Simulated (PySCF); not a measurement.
Gas-phase reaction: 2 BF3.NH3 + 2 B2H6 = 6 BH2F + 2 NH2 + H2

Method: PySCF energies plus ideal-gas RRHO corrections (1 bar). † marks an energy on the PBE0/def2-TZVP geometry and frequencies; other levels use their own. MP2 and CCSD(T) freeze the core. 6-31G* has spherical d functions here. Open shells (unrestricted): NH2 (multiplicity 2); the rest are closed-shell singlets. B3LYP is the form with VWN-RPA correlation. Adducts (BF3.NH3) have no counterpoise correction, and HF, PBE, BLYP, B3LYP and PBE0 lack dispersion. BF3.NH3, BH2F: computed as isolated molecules; such fragments, hydroxides, amides, oligomers or adducts are transient or little studied in the gas. MP2 isn't extrapolated to the basis-set limit. CCSD(T) isn't extrapolated to the basis-set limit.

```csv
level,"ΔH°(298 K), kJ"
B3LYP/6-31G*,877
BLYP/def2-TZVP†,817
CCSD(T)/def2-SVP†,948
CCSD(T)/def2-TZVPP†,…
M06-2X/def2-TZVP†,986
MP2/def2-SVP†,…
PBE0/def2-TZVP,…
```

Question: What belongs in the gaps?

Answer: 
- CCSD(T)/def2-TZVPP†, ΔH°(298 K), kJ: 951
- MP2/def2-SVP†, ΔH°(298 K), kJ: 998
- PBE0/def2-TZVP, ΔH°(298 K), kJ: 1006
